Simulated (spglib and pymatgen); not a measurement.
# Y(Mo3Se4)2 structure problem

Y(Mo$_{3}$Se$_{4}$)$_{2}$: trigonal, a = 9.5306 Å, b = 9.5306 Å, c = 11.9060 Å, α = 90.00°, β = 90.00°, γ = 120.00°.

Problem. Give the spacings of the planes (021) and (2 3 -2) and the angle between them.

Solution. d(021) = 3.899 Å, d(2 3 -2) = 1.804 Å, angle between normals 43.4°; both lie in the zone [-7 2 -4].

Problem. Give the spacings of the planes (3 -1 0) and (1 -1 3) and the angle between them.

Solution. d(3 -1 0) = 3.120 Å, d(1 -1 3) = 3.577 Å, angle between normals 70.9°; both lie in the zone [-3 -9 -2].

Problem. Give the spacings of the planes (100) and (1 1 -2) and the angle between them.

Solution. d(100) = 8.254 Å, d(1 1 -2) = 3.720 Å, angle between normals 47.5°; both lie in the zone [021].

The structure is the DFT-relaxed one (GGA, GGA+U or r2SCAN) of Materials Project entry mp-1103848. (spglib and pymatgen; tolerance 0.01 Å.)
